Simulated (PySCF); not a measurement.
Si(F)2(Br)(Me) (CH₃BrF₂Si), SMILES C[Si](F)(F)Br.

Geometry optimised at r2SCAN-D4/def2-SVP.

Method: PySCF 2.14.0 with r2SCAN-D4/def2-SVP.

Frequencies are harmonic and unscaled.

```csv
mode,ν (cm⁻¹),IR (km/mol),moving atoms (share of kinetic energy)
1,138,0.0,H 98 %
2,163,0.6,"C 38 %, H 24 %, F 20 %, Br 11 %"
3,185,0.6,"F 76 %, C 9 %"
4,234,2.9,"F 40 %, Si 24 %, H 20 %, C 12 %"
5,249,8.1,"F 57 %, Br 33 %"
6,321,32.4,"F 64 %, Si 20 %, C 11 %"
7,445,93.5,"Si 49 %, Br 17 %, F 15 %, C 10 %, H 10 %"
8,721,51.9,"C 35 %, H 23 %, Si 21 %, F 20 %"
9,777,4.0,"H 68 %, C 21 %, F 10 %"
10,796,141.3,"H 59 %, C 23 %, Si 16 %"
11,906,173.8,"F 45 %, Si 44 %"
12,969,162.1,"Si 50 %, F 45 %"
13,1270,44.1,"H 76 %, C 23 %"
14,1417,8.2,H 96 %
15,1422,3.0,H 96 %
16,3048,0.3,H 97 %
17,3157,0.1,"H 91 %, C 9 %"
18,3165,0.0,"H 91 %, C 9 %"
```
